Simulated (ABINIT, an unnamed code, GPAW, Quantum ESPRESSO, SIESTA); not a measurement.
Code comparison for TiZn₃ (P1, 4 atoms in the cell)

Self-consistent single point, at a second geometry (lattice scaled by 0.98). First geometry:

```
CELL_PARAMETERS angstrom
      3.88083     0.00000     0.00000
      0.00000     3.88083     0.00000
      0.00000     0.00000     3.88083
ATOMIC_POSITIONS crystal
  Ti 0.99541 0.00971 0.00099
  Zn 0.00248 0.49822 0.49547
  Zn 0.51331 0.00467 0.50072
  Zn 0.48880 0.48740 0.00281
```

Shared settings, as the unnamed code writes them: kpoints.mp_grid.grid = 5 5 5; scf.occupations.method = fermi_dirac; scf.occupations.width = 0.136 eV. Potentials and cutoffs stand in the table.

```json
[
 {"code": "ABINIT", "model": "PBEsol, PAW (JTH v2.0 PBE PAW, files made for PBE)", "ΔF from the first geometry (meV/atom)": "10.5", "pressure (GPa)": "5.73", "largest force (eV/Å)": "0.685", "cutoff": "30 Ha"},
 {"code": "unnamed code", "model": "PBEsol, default PAW files made with PBE", "ΔF from the first geometry (meV/atom)": "10.2", "pressure (GPa)": "5.70", "largest force (eV/Å)": "0.682", "cutoff": "default"},
 {"code": "SIESTA", "model": "GGA PBEsol, numerical atomic orbitals TZP, PseudoDojo PBEsol standard norm-conserving potentials (rewritten from UPF to PSML)", "ΔF from the first geometry (meV/atom)": "-4.6", "pressure (GPa)": "3.43", "largest force (eV/Å)": "0.749", "cutoff": "grid 400 Ry"},
 {"code": "GPAW", "model": "PBEsol, GPAW PAW datasets PBEsol (made by gpaw-setup)", "ΔF from the first geometry (meV/atom)": "11.1", "pressure (GPa)": "5.87", "largest force (eV/Å)": "0.688", "cutoff": "850 eV"},
 {"code": "Quantum ESPRESSO", "model": "PBEsol, GBRV 1.5 ultrasoft (PBESOL) pseudopotentials", "ΔF from the first geometry (meV/atom)": "11.1", "pressure (GPa)": "5.30", "largest force (eV/Å)": "0.683", "cutoff": "50 Ry"}
]
```

For Quantum ESPRESSO (by 0.6 GPa) the energy change implies a higher mean pressure, against the two pressures, than for the other programs: a sign of finite-basis (Pulay) stress.

Size of the force on each atom (eV/Å): Sizes of forces hide their directions.

| code | Ti1 | Zn2 | Zn3 | Zn4 |
|---|---|---|---|---|
| ABINIT | 0.685 | 0.328 | 0.403 | 0.560 |
| unnamed code | 0.682 | 0.322 | 0.405 | 0.561 |
| SIESTA | 0.720 | 0.391 | 0.580 | 0.749 |
| GPAW | 0.688 | 0.324 | 0.409 | 0.566 |
| Quantum ESPRESSO | 0.683 | 0.323 | 0.405 | 0.562 |

On the unnamed code's run: spin polarisation is off.

The spread over the programs that give each value: ΔF from the first geometry within 15.7 meV/atom; pressure within 2.44 GPa; largest force within 0.067 eV/Å.

SIESTA uses small atom-centred bases, whose incompleteness enters pressures, forces and empty levels differently from a plane-wave cutoff. The unnamed code's pressure is given at a fixed set of plane waves, as the other plane-wave codes print theirs; with its correction for the finite basis it is 5.78 GPa. In the pressure, SIESTA (by 2.28) lies more than 1 GPa from the median of the plane-wave programs. In the force vectors, SIESTA (by 0.201) lies more than 0.08 eV/Å from the median of the plane-wave programs.

The starting cell comes from a database of computed structures (which also holds hypothetical and non-ambient phases and stackings), without a prior relaxation at this level. Its atoms were displaced at random from the sites of space group no. 221. For this run, on top of that: lattice scaled by 0.98.

Left out of this page: CP2K (unsound by tests on forces, stress, charge or solver warnings).

Keys are those of the unnamed code.
